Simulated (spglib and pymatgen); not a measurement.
## Sn2Mo structure problem

Space group P6₂22 (No. 180); a = 5.517 Å, b = 5.517 Å, c = 14.248 Å, α = 90.00°, β = 90.00°, γ = 120.00°

| atom | site | symmetry | x | y | z |
|---|---|---|---|---|---|
| Sn | 6f | 2.. | 0.5000 | 0.5000 | 0.7302 |
| Sn | 6j | ..2 | 0.3348 | 0.1674 | 0.1667 |
| Mo | 3a | 222 | 0.0000 | 0.0000 | 0.0000 |
| Mo | 3c | 222 | 0.5000 | 0.0000 | 0.0000 |

**Question.** Which reflections appear in the electron diffraction pattern down [112]?

**Answer.** one of each Friedel pair, out to 0.84 1/Å (kinematic intensities, thin crystal, no double diffraction; above 0.5 % of the strongest):

| hkl | g (1/Å) | d (Å) | I (%) |
|---|---|---|---|
| 1 -1 0 | 0.209 | 4.778 | 2.1 |
| 1 1 -1 | 0.369 | 2.708 | 49 |
| 2 -2 0 | 0.419 | 2.389 | 100 |
| 3 -3 0 | 0.628 | 1.593 | 3.3 |
| 4 -4 0 | 0.837 | 1.195 | 24 |

Structure: Materials Project mp-30047, relaxed with DFT. Analysis: spglib and pymatgen, 0.01 Å.
